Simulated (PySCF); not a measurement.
Gas-phase reaction: 2 GeF3 + O2 + 2 NO → 2 GeO2 + 2 NF3

Computed with PySCF and rigid-rotor harmonic-oscillator thermochemistry at 1 bar. † marks an energy on the PBE0/def2-TZVP geometry and frequencies. MP2 and CCSD(T) freeze the core. Open shells (unrestricted): GeF3 (multiplicity 2), O2 (multiplicity 3), NO (multiplicity 2, electronic degeneracy 4); the rest are closed-shell singlets. Spin-orbit splitting is ignored; it lowers the true energy and changes the entropy of NO. B3LYP is the form with VWN-RPA correlation. Ge: all electrons, no relativistic terms. GeF3, GeO2: computed as isolated molecules; such fragments, hydroxides, amides, oligomers or adducts are transient or little studied in the gas. MP2 isn't extrapolated to the basis-set limit; its ΔH°(298 K) is 961.8 kJ in def2-SVP and 852.9 kJ in def2-TZVPP. CCSD(T) isn't extrapolated to the basis-set limit; its ΔH°(298 K) is 978.9 kJ in def2-SVP and 894.2 kJ in def2-TZVPP. The harmonic model lacks anharmonicity and excited electronic states, which grow with temperature; levels with a mode under 35 cm⁻¹ are left out. Warning, large T1 diagnostic: GeO2 (CCSD(T)/def2-TZVPP†).

| level | ΔE electronic, kJ | ΔH°(298 K), kJ | ΔS°(298 K), J/K | ΔG°(2500 K), kJ |
|---|---|---|---|---|
| B3LYP/def2-TZVP† | 893 | 901 | -218 | 1438 |
| CCSD(T)/def2-TZVPP† | 886 | 894 | -218 | 1431 |
| MP2/def2-TZVPP† | 845 | 853 | -218 | 1390 |
| PBE/def2-TZVP† | 741 | 749 | -218 | 1286 |
| LDA/def2-TZVP† | 610 | 619 | -218 | 1155 |
ΔH° is lowest at LDA/def2-TZVP† and highest at B3LYP/def2-TZVP†. No reference value is set beside these.
